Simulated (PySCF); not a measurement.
Isomers of C2H5B. Isolated molecules, 0 K electronic values unless said otherwise. One relaxed conformer stands for each flexible species; it need not be the lowest. Strings in code marks are SMILES.

The HOMO–LUMO gap from two functionals at the same geometries (B3LYP-D3(BJ)/def2-TZVP), both in PySCF: PBE-D3(BJ)/def2-TZVP and B3LYP-D3(BJ)/def2-TZVP. B3LYP has the VWN-RPA correlation part, as in Gaussian. 

```json
[
 {"species": "`[H]/B=C/C`", "PBE-D3(BJ)/def2-TZVP (eV)": "2.83", "B3LYP-D3(BJ)/def2-TZVP (eV)": "4.47"},
 {"species": "`C=BC`", "PBE-D3(BJ)/def2-TZVP (eV)": "3.40", "B3LYP-D3(BJ)/def2-TZVP (eV)": "5.06"},
 {"species": "`C(=C)B`", "PBE-D3(BJ)/def2-TZVP (eV)": "4.37", "B3LYP-D3(BJ)/def2-TZVP (eV)": "5.95"},
 {"species": "`B1CC1`", "PBE-D3(BJ)/def2-TZVP (eV)": "3.83", "B3LYP-D3(BJ)/def2-TZVP (eV)": "5.72"}
]
```

Over these rows, drawn at random from the members with no instability flagged (it was tested for open shells, ions and some series alone), PBE minus B3LYP-D3(BJ): mean -1.69 eV, from -1.89 eV to -1.58 eV.
